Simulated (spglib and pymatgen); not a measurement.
```cif
data_La4Zn8
_chemical_formula_sum 'La4 Zn8'
_space_group_name_H-M_alt 'Imma'
_space_group_IT_number 74
_space_group_name_Hall '-I 2b 2'
_cell_length_a 4.67000
_cell_length_b 7.59695
_cell_length_c 7.48200
_cell_angle_alpha 90.000
_cell_angle_beta 90.000
_cell_angle_gamma 90.000
loop_
_atom_site_label
_atom_site_type_symbol
_atom_site_symmetry_multiplicity
_atom_site_Wyckoff_symbol
_atom_site_fract_x
_atom_site_fract_y
_atom_site_fract_z
_atom_site_occupancy
La1 La 4 e 0.00000 0.25000 0.54205 1
Zn1 Zn 8 h 0.00000 0.06272 0.16382 1
```

How many optical modes are there at Γ, of which symmetry, and which show in IR and Raman spectra?

Point group mmm, 6 atoms in the primitive cell, 18 modes. Γ = 3Ag + B1g + 2B2g + 3B3g + Au + 3B1u + 3B2u + 2B3u. Acoustic: B1u + B2u + B3u. IR active: 2B1u + 2B2u + B3u. Raman active: 3Ag + B1g + 2B2g + 3B3g. Silent: Au. (Labels as in phonopy's character tables, standard setting.)

Structure: Materials Project mp-567258, relaxed with DFT. Worked out with spglib and pymatgen to 0.01 Å.
